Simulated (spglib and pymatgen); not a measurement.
SrLaAl$_{3}$O$_{7}$: orthorhombic, a = 11.2351 Å, b = 11.2683 Å, c = 5.2879 Å, α = 90.00°, β = 90.00°, γ = 90.00°.

Problem. Compute d for (123) and (023) and their interplanar angle.

Solution. d(123) = 1.664 Å, d(023) = 1.682 Å, angle between normals 8.5°; both lie in the zone [0 -3 2].

Problem. Give the spacings of the planes (3 -1 3) and (-1 2 2) and the angle between them.

Solution. d(3 -1 3) = 1.579 Å, d(-1 2 2) = 2.341 Å, angle between normals 49.7°; both lie in the zone [-8 -9 5].

Problem. Give the spacings of the planes (-2 2 3) and (212) and the angle between them.

Solution. d(-2 2 3) = 1.612 Å, d(212) = 2.340 Å, angle between normals 41.5°; both lie in the zone [1 10 -6].

The structure is the DFT-relaxed one (GGA, GGA+U or r2SCAN) of Materials Project entry mp-1218220. (spglib and pymatgen; tolerance 0.01 Å.)
